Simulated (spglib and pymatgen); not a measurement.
Total pair distribution g(r) of the ideal crystal, all pairs weighted alike, broadened by a Gaussian of σ = 0.08 Å:

```
r (Å) | g(r)
      1.6 |  0.00
      1.7 | # 0.04
      1.8 | ######## 0.57
      1.9 | ########################### 2.03
      2.0 | ########################### 2.06
      2.1 | ######## 0.59
      2.2 | #### 0.31
      2.3 | ########### 0.81
      2.4 | ################ 1.22
      2.5 | ######## 0.60
      2.6 | ###### 0.47
      2.7 | ######################### 1.92
      2.8 | ############################## 2.27
      2.9 | ############### 1.11
      3.0 | ########### 0.82
      3.1 | ########### 0.83
      3.2 | ################# 1.27
      3.3 | ############### 1.17
      3.4 | ############### 1.10
      3.5 | ############# 0.96
      3.6 | ####### 0.53
      3.7 | ########### 0.81
      3.8 | ################ 1.25
      3.9 | #################### 1.54
      4.0 | ############# 1.01
      4.1 | #### 0.29
      4.2 | ###### 0.45
      4.3 | ############## 1.09
      4.4 | ################ 1.21
      4.5 | ############## 1.08
      4.6 | ############## 1.05
      4.7 | ############ 0.88
      4.8 | ################## 1.35
      4.9 | ######################## 1.82
      5.0 | ############### 1.14
      5.1 | ######## 0.62
      5.2 | ####### 0.51
      5.3 | ########## 0.77
      5.4 | ############### 1.15
      5.5 | ################# 1.26
      5.6 | ######### 0.70
      5.7 | ######### 0.66
      5.8 | ########### 0.86
      5.9 | ############ 0.91
      6.0 | ############## 1.03
```

Task: Which structure gives this pair distribution?
A) Ba2DySbO6, Fm-3m (No. 225), a = b = c = 8.5236 Å, α = β = γ = 90.00°
B) Ba2DyBiO6, Fm-3m (No. 225), a = b = c = 8.7143 Å, α = β = γ = 90.00°
C) Ba2DyCu3O7, Pmmm (No. 47), a = 3.8381 Å, b = 3.9461 Å, c = 11.7857 Å, α = β = γ = 90.00°

Result: C, Ba2DyCu3O7, Pmmm (No. 47), a = 3.8381 Å, b = 3.9461 Å, c = 11.7857 Å, α = β = γ = 90.00°

Other candidates: Ba2DyBiO6, DFT-relaxed, Materials Project mp-545659; Ba2DySbO6, DFT-relaxed, Materials Project mp-6192.

Coordinates from mp-622105 of the Materials Project (computed, not measured). (spglib and pymatgen; tolerance 0.01 Å.)
